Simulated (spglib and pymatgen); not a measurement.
La2Pt2O7: one structure

```yaml
crystal:
  lattice:
    - [0.00000, 5.27175, 5.27175]
    - [5.27175, 0.00000, 5.27175]
    - [5.27175, 5.27175, 0.00000]
  atoms:
    - { symbol: La, position: [0.62500, 0.12500, 0.12500] }
    - { symbol: La, position: [0.12500, 0.12500, 0.62500] }
    - { symbol: La, position: [0.12500, 0.62500, 0.12500] }
    - { symbol: La, position: [0.12500, 0.12500, 0.12500] }
    - { symbol: Pt, position: [0.62500, 0.62500, 0.12500] }
    - { symbol: Pt, position: [0.62500, 0.12500, 0.62500] }
    - { symbol: Pt, position: [0.62500, 0.62500, 0.62500] }
    - { symbol: Pt, position: [0.12500, 0.62500, 0.62500] }
    - { symbol: O, position: [0.70674, 0.29326, 0.29326] }
    - { symbol: O, position: [0.54326, 0.95674, 0.54326] }
    - { symbol: O, position: [0.29326, 0.70674, 0.70674] }
    - { symbol: O, position: [0.95674, 0.54326, 0.95674] }
    - { symbol: O, position: [0.29326, 0.70674, 0.29326] }
    - { symbol: O, position: [0.54326, 0.54326, 0.95674] }
    - { symbol: O, position: [0.70674, 0.29326, 0.70674] }
    - { symbol: O, position: [0.95674, 0.95674, 0.54326] }
    - { symbol: O, position: [0.29326, 0.29326, 0.70674] }
    - { symbol: O, position: [0.95674, 0.54326, 0.54326] }
    - { symbol: O, position: [0.70674, 0.70674, 0.29326] }
    - { symbol: O, position: [0.54326, 0.95674, 0.95674] }
    - { symbol: O, position: [0.00000, 0.00000, 0.00000] }
    - { symbol: O, position: [0.25000, 0.25000, 0.25000] }
```

Give the reciprocal lattice vectors (with 2π) and the volume of the Brillouin zone.

rows in 1/Å:
```
-0.5959   0.5959   0.5959
 0.5959  -0.5959   0.5959
 0.5959   0.5959  -0.5959
```

Zone volume 0.8465 Å⁻³.

Reduce the Γ-centred 7×7×7 Monkhorst–Pack mesh by symmetry and time reversal: how many points are left?

20 of 343.

Give a standard band path and its points in this reciprocal basis.

Several could match; the one computed here: the path of Hinuma et al. (seekpath, lattice type cF2): Γ–X, X–U, K–Γ, Γ–L, L–W, W–X.

| point | k1 | k2 | k3 |
|---|---|---|---|
| Γ | 0.0000 | 0.0000 | 0.0000 |
| X | 0.5000 | 0.0000 | 0.5000 |
| U | 0.6250 | 0.2500 | 0.6250 |
| K | 0.3750 | 0.3750 | 0.7500 |
| L | 0.5000 | 0.5000 | 0.5000 |
| W | 0.5000 | 0.2500 | 0.7500 |

The structure is the DFT-relaxed one (GGA, GGA+U or r2SCAN) of Materials Project entry mp-755026. Worked out with spglib and pymatgen to 0.01 Å.
